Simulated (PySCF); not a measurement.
FSi, SMILES F[Si] (connectivity only; charge and spin as stated), charge +1, multiplicity 1.

The structure is a stationary point at B3LYP-D3(BJ)/def2-TZVPD.

Computed with PySCF with TDA-PBE/def2-TZVPD.

Vertical excitations; the highest root listed may be one member of a degenerate set. Gas-phase values at a fixed geometry. State labels are in the subgroup C2v.

Task: Give excitation energies, oscillator strengths and character. (An estimate is asked for; the answer gives what the named calculation found.)

Result: 
| state | symmetry | energy (eV) | λ (nm) | f | main pairs |
|---|---|---|---|---|---|
| S1 | B1 | 7.29 | 170 | 0.222 | HOMO→LUMO (degenerate set) |
| S2 | B2 | 7.29 | 170 | 0.222 | HOMO→LUMO+1 (degenerate set) |
| S3 | A2 | 7.96 | 156 | 0.000 | HOMO−1→LUMO 50 %, HOMO−2→LUMO+1 50 % |
| S4 | A2 | 8.09 | 153 | 0.000 | HOMO−2→LUMO+1, HOMO−1→LUMO (degenerate set) |
| S5 | A1 | 8.09 | 153 | 0.000 | HOMO−2→LUMO, HOMO−1→LUMO+1 (degenerate set) |
| S6 | A1 | 9.37 | 132 | 0.007 | HOMO→LUMO+2 36 %, HOMO−1→LUMO+1 30 %, HOMO−2→LUMO 30 % |
| S7 | B1 | 11.07 | 112 | 0.096 | HOMO−3→LUMO, HOMO−2→LUMO+2 (degenerate set) |
| S8 | B2 | 11.07 | 112 | 0.096 | HOMO−3→LUMO+1, HOMO−1→LUMO+2 (degenerate set) |
| S9 | A1 | 11.36 | 109 | 0.959 | HOMO→LUMO+2 59 %, HOMO−1→LUMO+1 15 %, HOMO−2→LUMO 15 % |
| S10 | B1 | 11.69 | 106 | 0.280 | HOMO−2→LUMO+2 69 %, HOMO−3→LUMO 25 % |
| T1 | B2 | 4.48 | 276 | 0 | HOMO→LUMO+1 (degenerate set) |
| T2 | B1 | 4.48 | 276 | 0 | HOMO→LUMO (degenerate set) |
| T3 | A1 | 7.36 | 168 | 0 | HOMO−2→LUMO 46 %, HOMO−1→LUMO+1 46 %, HOMO→LUMO+2 7 % |
| T4 | A2 | 7.60 | 163 | 0 | HOMO−1→LUMO 50 %, HOMO−2→LUMO+1 50 % |
Triplets are in the Tamm–Dancoff approximation.
